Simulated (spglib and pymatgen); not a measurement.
Input:

```
CELL_PARAMETERS angstrom
      8.87479     0.00000     0.00000
      0.00000     3.13313     0.00000
     -3.04319     0.00000    12.07610
ATOMIC_POSITIONS crystal
  Ca 0.61610 0.25000 0.66850
  Ca 0.38390 0.75000 0.33150
  Ca 0.99340 0.25000 0.64970
  Ca 0.00660 0.75000 0.35030
  Ca 0.33120 0.75000 0.05240
  Ca 0.66880 0.25000 0.94760
  Rh 0.27170 0.25000 0.54430
  Rh 0.72830 0.75000 0.45570
  Rh 0.99950 0.75000 0.89170
  Rh 0.00050 0.25000 0.10830
  Rh 0.64560 0.25000 0.19410
  Rh 0.35440 0.75000 0.80590
  O  0.87520 0.25000 0.81990
  O  0.12480 0.75000 0.18010
  O  0.78700 0.75000 0.61680
  O  0.21300 0.25000 0.38320
  O  0.12860 0.75000 0.54760
  O  0.87140 0.25000 0.45240
  O  0.41430 0.75000 0.55020
  O  0.58570 0.25000 0.44980
  O  0.32670 0.25000 0.70550
  O  0.67330 0.75000 0.29450
  O  0.58040 0.75000 0.80860
  O  0.41960 0.25000 0.19140
  O  0.12400 0.75000 0.78520
  O  0.87600 0.25000 0.21480
  O  0.39130 0.25000 0.91330
  O  0.60870 0.75000 0.08670
  O  0.11700 0.25000 0.98580
  O  0.88300 0.75000 0.01420
```

Determine the space group and list the independent atoms.

Monoclinic, point group 2/m, Pearson symbol mP30; the primitive cell holds 30 atoms. Sites, in one of the equivalent choices of origin:

Space group P2₁/m (No. 11); a = 8.875 Å, b = 3.133 Å, c = 12.454 Å, α = γ = 90.00°, β = 104.14°

| atom | site | symmetry | x | y | z |
|---|---|---|---|---|---|
| Ca | 2e | m | 0.3839 | 0.7500 | 0.3315 |
| Ca | 2e | m | 0.0066 | 0.7500 | 0.3503 |
| Ca | 2e | m | 0.3312 | 0.7500 | 0.0524 |
| Rh | 2e | m | 0.2717 | 0.2500 | 0.5443 |
| Rh | 2e | m | 0.0005 | 0.2500 | 0.1083 |
| Rh | 2e | m | 0.6456 | 0.2500 | 0.1941 |
| O | 2e | m | 0.1248 | 0.7500 | 0.1801 |
| O | 2e | m | 0.2130 | 0.2500 | 0.3832 |
| O | 2e | m | 0.1286 | 0.7500 | 0.5476 |
| O | 2e | m | 0.5857 | 0.2500 | 0.4498 |
| O | 2e | m | 0.3267 | 0.2500 | 0.7055 |
| O | 2e | m | 0.4196 | 0.2500 | 0.1914 |
| O | 2e | m | 0.8760 | 0.2500 | 0.2148 |
| O | 2e | m | 0.6087 | 0.7500 | 0.0867 |
| O | 2e | m | 0.1170 | 0.2500 | 0.9858 |

Structure: Materials Project mp-1193602, relaxed with DFT. Worked out with spglib and pymatgen to 0.01 Å.
